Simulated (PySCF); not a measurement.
Gas-phase reaction: GeF₂ + 3 H₂ → GeH₄ + 2 HF

Energies from PySCF, thermal terms from the rigid-rotor harmonic-oscillator model, ideal gas at 1 bar. † marks an energy on the PBE0/def2-TZVP geometry and frequencies. MP2 and CCSD(T) freeze the core. All species are closed-shell singlets. Ge: all electrons, no relativistic terms. MP2 isn't extrapolated to the basis-set limit; its ΔH°(298 K) is 48.8 kJ in def2-SVP and 49.5 kJ in def2-TZVPP. CCSD(T) isn't extrapolated to the basis-set limit; its ΔH°(298 K) is 46.0 kJ in def2-SVP and 44.3 kJ in def2-TZVPP. The harmonic model lacks anharmonicity and excited electronic states, which grow with temperature; levels with a mode under 35 cm⁻¹ are left out.

```tsv
level	ΔE electronic, kJ	ΔH°(298 K), kJ	ΔS°(298 K), J/K	ΔG°(1800 K), kJ
BLYP/def2-TZVP†	106	135	-98	339
CCSD(T)/def2-SVP†	17	46	-98	250
CCSD(T)/def2-TZVPP†	15	44	-98	248
M06-2X/def2-TZVP†	79	107	-98	311
MP2/def2-TZVPP†	21	50	-98	253
PBE/def2-TZVP†	62	90	-98	294
PBE0/def2-QZVP†	15	44	-98	248
PBE0/def2-SVP†	19	48	-98	251
LDA/def2-TZVP†	13	42	-98	246
ωB97M-V/def2-TZVP†	57	86	-98	289
```
ΔH° is lowest at LDA/def2-TZVP† and highest at BLYP/def2-TZVP†. No reference value is set beside these.
